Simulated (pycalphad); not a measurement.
All values are pycalphad results on the COST 507 light-alloy database (1999) (1 atm), not direct measurements. No gas phase is included, though pure Al would boil below 3050 K. These are 1990s assessments: newer ones move some temperatures and phases. Diffusion is slow at the low end, where real alloys seldom reach equilibrium.

**W-60.2Al (at.%): equilibrium cooling sequence**

| T (K) | phases above | phases below |
|---|---|---|
| 2892.8 | LIQUID | BCC_A2 + LIQUID |
| 1925.7 | BCC_A2 + LIQUID | AL2W + BCC_A2 |
| 1602.6 | AL2W + BCC_A2 | AL7W3 + BCC_A2 |
| 1580.1 | AL7W3 + BCC_A2 | AL77W23 + BCC_A2 |
| 1571.1 | AL77W23 + BCC_A2 | AL4W + BCC_A2 |

Changes were sought between steps of 75 K, so a narrower field can be missed.

Database names, with the compositions (at.%) that they take in these runs: AL2W: Al 67 W 33; AL4W: Al 80 W 20. BCC_A2 is bcc.
